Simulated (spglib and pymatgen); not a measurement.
PrNdAl4: cubic, a = 8.0400 Å, b = 8.0400 Å, c = 8.0400 Å, α = 90.00°, β = 90.00°, γ = 90.00°.

**Question.** Give the spacings of the planes (1 -1 0) and (013) and the angle between them.

**Answer.** d(1 -1 0) = 5.685 Å, d(013) = 2.542 Å, angle between normals 102.9°; both lie in the zone [-3 -3 1].

**Question.** Compute d for (-1 2 1) and (232) and their interplanar angle.

**Answer.** d(-1 2 1) = 3.282 Å, d(232) = 1.950 Å, angle between normals 53.6°; both lie in the zone [1 4 -7].

**Question.** Compute d for (0 1 -1) and (-1 1 3) and their interplanar angle.

**Answer.** d(0 1 -1) = 5.685 Å, d(-1 1 3) = 2.424 Å, angle between normals 115.2°; both lie in the zone [411].

Structure: Materials Project mp-1219707, relaxed with DFT. (spglib and pymatgen; tolerance 0.01 Å.)
